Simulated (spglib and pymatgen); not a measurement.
```yaml
crystal:
  lattice:
    - [5.52640, 0.00000, 0.00000]
    - [-2.76320, 4.78600, 0.00000]
    - [0.00000, 0.00000, 3.65896]
  atoms:
    - { symbol: Ce, position: [0.00000, 0.00000, 0.00000] }
    - { symbol: Si, position: [0.66667, 0.33333, 0.00000] }
    - { symbol: Si, position: [0.33333, 0.66667, 0.00000] }
    - { symbol: Ir, position: [0.50000, 0.00000, 0.50000] }
    - { symbol: Ir, position: [0.50000, 0.50000, 0.50000] }
    - { symbol: Ir, position: [0.00000, 0.50000, 0.50000] }
```

**Question.** Compute the reciprocal basis b1, b2, b3 (a_i·b_j = 2π δ_ij).

**Answer.** rows in 1/Å:
```
1.1369  0.6564  0.0000
0.0000  1.3128  0.0000
0.0000  0.0000  1.7172
```

Zone volume 2.563 Å⁻³.

**Question.** Reduce the Γ-centred 9×9×12 Monkhorst–Pack mesh by symmetry and time reversal: how many points are left?

**Answer.** 84 of 972.

**Question.** Give a standard band path and its points in this reciprocal basis.

**Answer.** Several could match; the one computed here: the path of Hinuma et al. (seekpath, lattice type hP2): Γ–M, M–K, K–Γ, Γ–A, A–L, L–H, H–A, L–M, H–K.

```tsv
point	k1	k2	k3
Γ	0.0000	0.0000	0.0000
M	0.5000	0.0000	0.0000
K	0.3333	0.3333	0.0000
A	0.0000	0.0000	0.5000
L	0.5000	0.0000	0.5000
H	0.3333	0.3333	0.5000
```

Structure: Materials Project mp-571044, relaxed with DFT. (spglib and pymatgen; tolerance 0.01 Å.)
